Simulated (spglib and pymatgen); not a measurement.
```cif
data_H4Cu8O20P4
_chemical_formula_sum 'Cu8 H4 P4 O20'
_space_group_name_H-M_alt 'P21/c'
_space_group_IT_number 14
_space_group_name_Hall '-P 2ybc'
_cell_length_a 5.94577
_cell_length_b 8.51893
_cell_length_c 10.05410
_cell_angle_alpha 90.000
_cell_angle_beta 126.119
_cell_angle_gamma 90.000
loop_
_atom_site_label
_atom_site_type_symbol
_atom_site_symmetry_multiplicity
_atom_site_Wyckoff_symbol
_atom_site_fract_x
_atom_site_fract_y
_atom_site_fract_z
_atom_site_occupancy
Cu1 Cu 4 e 0.24880 0.50290 0.00020 1
Cu2 Cu 4 e 0.12650 0.87400 0.13850 1
H1 H 4 e 0.56910 0.29330 0.07990 1
P1 P 4 e 0.23700 0.25150 0.23150 1
O1 O 4 e 0.13390 0.41090 0.13310 1
O2 O 4 e 0.55710 0.24750 0.34950 1
O3 O 4 e 0.13020 0.11640 0.10190 1
O4 O 4 e 0.62160 0.40040 0.12540 1
O5 O 4 e 0.11570 0.23250 0.33070 1
```

Task: Decompose the zone-centre vibrations into irreducible representations and say which are IR or Raman active.

Result: Point group 2/m, 36 atoms in the primitive cell, 108 modes. Γ = 27Ag + 27Bg + 27Au + 27Bu. Acoustic: Au + 2Bu. IR active: 26Au + 25Bu. Raman active: 27Ag + 27Bg. Silent: none. (Labels as in phonopy's character tables, standard setting.)

Structure: Materials Project mp-1200251, relaxed with DFT. Worked out with spglib and pymatgen to 0.01 Å.
